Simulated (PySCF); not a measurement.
Gas-phase reaction: 3 CHF2 + C3H5 (allyl) = 3 CH2CF2 + 2 H

Method: PySCF energies plus ideal-gas RRHO corrections (1 bar). S°(298 K) at PBE0/def2-TZVP differs from the NASA 1993 table for C3H5 (allyl) (-17 J/mol/K); whether the harmonic model or the table's entry is off was not settled. † marks an energy on the PBE0/def2-TZVP geometry and frequencies; other levels use their own. MP2 freezes the core. 6-31G* has spherical d functions here. Open shells (unrestricted): CHF2 (multiplicity 2), C3H5 (allyl) (multiplicity 2), H (multiplicity 2); the rest are closed-shell singlets. B3LYP is the form with VWN-RPA correlation. CHF2: computed as isolated molecules; such fragments, hydroxides, amides, oligomers or adducts are transient or little studied in the gas. MP2 isn't extrapolated to the basis-set limit; its ΔH°(298 K) is -116.6 kJ in def2-SVP and -110.0 kJ in def2-TZVPP. The harmonic model lacks anharmonicity and excited electronic states, which grow with temperature; levels with a mode under 35 cm⁻¹ are left out. Warning, spin contamination: C3H5 (allyl) (MP2/def2-TZVPP†).

```csv
level,"ΔE electronic, kJ","ΔH°(298 K), kJ","ΔS°(298 K), J/K","ΔG°(1600 K), kJ"
B3LYP/6-31G*,-3,-33,-2,-68
B3LYP/def2-TZVP†,19,-11,-2,-45
MP2/def2-TZVPP†,-80,-110,-2,-145
PBE/def2-SVP,-49,-78,-1,-116
PBE/def2-TZVP†,-21,-51,-2,-85
PBE0/def2-TZVP,2,-28,-2,-63
ωB97M-V/def2-TZVP†,-37,-67,-2,-101
ωB97X-V/def2-TZVP†,-9,-39,-2,-74
```
ΔH° is lowest at MP2/def2-TZVPP† and highest at B3LYP/def2-TZVP†. No reference value is set beside these.
